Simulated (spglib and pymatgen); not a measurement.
Film: PrCuGe, P-6m2 (No. 187), a = b = 4.1952 Å, c = 4.1960 Å, α = β = 90.00°, γ = 120.00°.

Substrate: CaF2, Fm-3m (No. 225), a = b = c = 5.5160 Å, α = β = γ = 90.00°; face (111).

Task: How well do low-index faces of PrCuGe match CaF2 (111)? Give a small common cell within about 3 % in length and 1 % in angle.

Result: One answer among several that fit: lattice matching after Zur and McGill, cells up to 250 Å², about 3 % in length and 1 % in angle, strain as put on the film; geometry alone, chemistry at the interface ignored.

```tsv
film face	film meshes	substrate meshes	area (Å²)	side 1 (Å)	side 2 (Å)	angle (°)	strain 1 (%)	strain 2 (%)
(001)	none	–	–	–	–	–	–	–
(100)	none	–	–	–	–	–	–	–
(110)	none	–	–	–	–	–	–	–
(101)	9	16	210.8	14.06	15.60	73.9	+1.1	-0.6
```

CaF2: Structure: Materials Project mp-2741, relaxed with DFT.

Structure: Materials Project mp-1219977, relaxed with DFT. Analysis: spglib and pymatgen, 0.01 Å.
